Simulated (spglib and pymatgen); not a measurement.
La₅Ir₂: monoclinic, a = 17.0523 Å, b = 6.8409 Å, c = 7.3850 Å, α = 90.00°, β = 95.27°, γ = 90.00°.

Question: Give the spacings of the planes (3 1 -2) and (100) and the angle between them.

Answer: d(3 1 -2) = 2.915 Å, d(100) = 16.980 Å, angle between normals 63.8°; both lie in the zone [0 -2 -1].

Question: Give the spacings of the planes (2 2 -1) and (-1 3 -1) and the angle between them.

Answer: d(2 2 -1) = 2.950 Å, d(-1 3 -1) = 2.153 Å, angle between normals 28.0°; both lie in the zone [138].

Question: Compute d for (1 -1 3) and (-2 3 2) and their interplanar angle.

Answer: d(1 -1 3) = 2.261 Å, d(-2 3 2) = 1.909 Å, angle between normals 80.8°; both lie in the zone [-11 -8 1].

Structure: Materials Project mp-1104396, relaxed with DFT. Worked out with spglib and pymatgen to 0.01 Å.
